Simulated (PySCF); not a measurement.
Gas-phase reaction: GeH2F2 + H2 = GeH4 + F2

Computed with PySCF (xtb for GFN2) and rigid-rotor harmonic-oscillator thermochemistry at 1 bar. † marks an energy on the PBE0/def2-TZVP geometry and frequencies; other levels use their own. CCSD(T) freezes the core. 6-31G* has spherical d functions here. All species are closed-shell singlets. B3LYP is the form with VWN-RPA correlation. Ge: all electrons, no relativistic terms. GeH2F2: computed as isolated molecules; such fragments, hydroxides, amides, oligomers or adducts are transient or little studied in the gas. CCSD(T) isn't extrapolated to the basis-set limit; its ΔH°(298 K) is 613.3 kJ in def2-SVP and 638.7 kJ in def2-TZVPP. The harmonic model lacks anharmonicity and excited electronic states, which grow with temperature; levels with a mode under 35 cm⁻¹ are left out.

ΔH° and ΔS° at 298 K: B3LYP/6-31G* 603 kJ, 12 J/K; CCSD(T)/def2-TZVPP† 639 kJ, 12 J/K; GFN2-xTB 562 kJ, 4 J/K.

**Question.** With the heat capacities included, give log10 K (1 bar) at 600, 1200, 1400, 1800, 2000 K from B3LYP/6-31G*, CCSD(T)/def2-TZVPP†, GFN2-xTB.

**Answer.** 
```tsv
T (K)	B3LYP/6-31G*	CCSD(T)/def2-TZVPP†	GFN2-xTB
600	-52.0	-55.1	-48.9
1200	-26.0	-27.6	-24.8
1400	-22.3	-23.7	-21.3
1800	-17.3	-18.4	-16.7
2000	-15.6	-16.6	-15.1
```
